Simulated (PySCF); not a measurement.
Isomers of C2H5B. Gas-phase values, no solvent. One relaxed conformer stands for each flexible species; it need not be the lowest. Strings in code marks are SMILES.

The numbers are results of B3LYP-D3(BJ)/def2-TZVP // PBE0-D4/def2-TZVP run with PySCF, not measurements. B3LYP has the VWN-RPA correlation part, as in Gaussian. Excitations are Tamm–Dancoff values on a coarser integration grid. The basis has no diffuse functions, so Rydberg states are missing or too high.

| species | S1–T1 gap (TDA) (eV) | brightest of the four lowest singlets (TDA) (eV) |
|---|---|---|
| `B1CC1` | 0.62 | – |
| `C(=B\[H])/C` | 0.41 | 6.49 |
| `BC=C` | 1.64 | ___ |
| `C=BC` | 0.38 | 7.12 |

Q: Fill in the missing entries.

A: 
- `BC=C`, brightest of the four lowest singlets (TDA) (eV): 6.25
